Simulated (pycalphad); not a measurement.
**Effect of Mn content in Ti-Mn**

All values are pycalphad results on the COST 507 light-alloy database (1999) (1 atm), not direct measurements. The database dates from 1999; later assessments differ in places, in temperatures and in the compounds included. Phase fractions are per mole of atoms.

Problem. One of these alloys has its liquidus at 1365 °C, its solidus at 1234 °C, and holds BCC_A2 0.92, ALPHA_TIMN 0.08 at 717 °C. Which?
A. Ti-11.45Mn (at.%)
B. Ti-68.7Mn (at.%)
C. Ti-91.6Mn (at.%)
D. Ti-22.9Mn (at.%)
E. Ti-45.8Mn (at.%)

Solution. D, Ti-22.9Mn (at.%). The others: Ti-11.45Mn (at.%), liquidus 1519, solidus 1387; Ti-45.8Mn (at.%), liquidus 1244, solidus 1182; Ti-68.7Mn (at.%), liquidus 1322, solidus 1279; Ti-91.6Mn (at.%), liquidus 1215, solidus 1206

Database names, with the compositions (at.%) that they take in these runs: ALPHA_TIMN: Ti 50 Mn 50. BCC_A2 is bcc.
